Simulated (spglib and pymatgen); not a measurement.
```
CELL_PARAMETERS angstrom
      8.51320    -3.99738     0.00000
      8.51320     3.99738     0.00000
     -7.58092     0.00000     8.87276
ATOMIC_POSITIONS crystal
  Al 0.66861 0.16099 0.96741
  Al 0.33139 0.83901 0.03259
  Al 0.83901 0.33139 0.53259
  Al 0.16099 0.66861 0.46741
  V  0.99824 0.00176 0.25000
  V  0.00176 0.99824 0.75000
  Cl 0.37389 0.31311 0.94868
  Cl 0.62611 0.68689 0.05132
  Cl 0.68689 0.62611 0.55132
  Cl 0.31311 0.37389 0.44868
  Cl 0.13059 0.18021 0.52299
  Cl 0.86941 0.81979 0.47701
  Cl 0.81979 0.86941 0.97701
  Cl 0.18021 0.13059 0.02299
  Cl 0.70829 0.15247 0.31519
  Cl 0.29171 0.84753 0.68481
  Cl 0.84753 0.29171 0.18481
  Cl 0.15247 0.70829 0.81519
  Cl 0.85586 0.31416 0.71788
  Cl 0.14414 0.68584 0.28212
  Cl 0.68584 0.14414 0.78212
  Cl 0.31416 0.85586 0.21788
```

**Question.** Compute the reciprocal basis b1, b2, b3 (a_i·b_j = 2π δ_ij).

**Answer.** rows in 1/Å:
```
 0.3690  -0.7859   0.3153
 0.3690   0.7859   0.3153
 0.0000   0.0000   0.7081
```

Zone volume 0.4108 Å⁻³.

**Question.** How many irreducible k-points remain of a Γ-centred 4×4×3 mesh, with time reversal?

**Answer.** 17 of 48.

Coordinates from mp-568443 of the Materials Project (computed, not measured). Worked out with spglib and pymatgen to 0.01 Å.
